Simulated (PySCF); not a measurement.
Gas-phase reaction: 3 SiI2 + 3 SiO2 ⇌ 3 I2 + 2 Si3O3

Computed with PySCF and rigid-rotor harmonic-oscillator thermochemistry at 1 bar. † marks an energy on the PBE0/def2-TZVP geometry and frequencies. MP2 freezes the core. All species are closed-shell singlets. I: scalar-relativistic def2 core potential, no spin-orbit coupling. Si3O3: computed as isolated molecules; such fragments, hydroxides, amides, oligomers or adducts are transient or little studied in the gas. MP2 isn't extrapolated to the basis-set limit.

LDA/def2-TZVP† gives ΔH°(298 K) = -741 kJ.

### Question
What do MP2/def2-SVP†, HF/def2-TZVP†, ωB97X-V/def2-TZVP† give?

### Answer
MP2/def2-SVP†: -640 kJ; HF/def2-TZVP†: -956 kJ; ωB97X-V/def2-TZVP†: -818 kJ. For scale, ΔH°(298 K) is -741 kJ at this level, -829 kJ at ωB97M-V/def2-TZVP†, and runs from -956 to -12 kJ over the 18 levels computed.
